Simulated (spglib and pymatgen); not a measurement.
**Ce$_{4}$Ho$_{11}$S$_{22}$ structure problem**

```
Ce4Ho11S22
1.0
   19.64576    -1.97682     0.00000
   19.64576     1.97682     0.00000
   -0.34647     0.00000    11.36670
Ce Ho S
4 11 22
Direct
  0.10430   0.10430   0.01190
  0.89570   0.89570   0.98810
  0.36880   0.36880   0.34890
  0.63120   0.63120   0.65110
  0.79830   0.79830   0.05900
  0.20170   0.20170   0.94100
  0.46210   0.46210   0.26960
  0.53790   0.53790   0.73040
  0.65770   0.65770   0.30060
  0.34230   0.34230   0.69940
  0.26490   0.26490   0.35200
  0.73510   0.73510   0.64800
  0.06980   0.06980   0.35990
  0.93020   0.93020   0.64010
  0.00000   0.00000   0.00000
  0.08730   0.08730   0.75310
  0.91270   0.91270   0.24690
  0.18690   0.18690   0.69140
  0.81310   0.81310   0.30860
  0.27940   0.27940   0.59160
  0.72060   0.72060   0.40840
  0.44470   0.44470   0.49360
  0.55530   0.55530   0.50640
  0.13480   0.13480   0.45240
  0.86520   0.86520   0.54760
  0.59280   0.59280   0.21060
  0.40720   0.40720   0.78940
  0.45290   0.45290   0.02970
  0.54710   0.54710   0.97030
  0.35110   0.35110   0.09030
  0.64890   0.64890   0.90970
  0.16860   0.16860   0.15080
  0.83140   0.83140   0.84920
  0.00790   0.00790   0.24020
  0.99210   0.99210   0.75980
  0.25550   0.25550   0.11910
  0.74450   0.74450   0.88090
```

Problem. Determine the space group and list the independent atoms.

Solution. Monoclinic, point group 2/m, Pearson symbol mS74; the primitive cell holds 37 atoms. Sites, in one of the equivalent choices of origin:

Space group C2/m (No. 12); a = 39.292 Å, b = 3.954 Å, c = 11.372 Å, α = γ = 90.00°, β = 91.75°

```
atom  site  symmetry       x       y       z
----  ----  --------  ------  ------  ------
Ce      4i         m  0.1043  0.0000  0.0119
Ce      4i         m  0.3688  0.0000  0.3489
Ho      4i         m  0.2983  0.5000  0.0590
Ho      4i         m  0.4621  0.0000  0.2696
Ho      4i         m  0.1577  0.5000  0.3006
Ho      4i         m  0.2649  0.0000  0.3520
Ho      4i         m  0.0698  0.0000  0.3599
Ho      2a       2/m  0.0000  0.0000  0.0000
S       4i         m  0.0873  0.0000  0.7531
S       4i         m  0.1869  0.0000  0.6914
S       4i         m  0.2794  0.0000  0.5916
S       4i         m  0.4447  0.0000  0.4936
S       4i         m  0.1348  0.0000  0.4524
S       4i         m  0.0928  0.5000  0.2106
S       4i         m  0.4529  0.0000  0.0297
S       4i         m  0.3511  0.0000  0.0903
S       4i         m  0.1686  0.0000  0.1508
S       4i         m  0.0079  0.0000  0.2402
S       4i         m  0.2555  0.0000  0.1191
```

Structure: Materials Project mp-1197418, relaxed with DFT. Analysis: spglib and pymatgen, 0.01 Å.
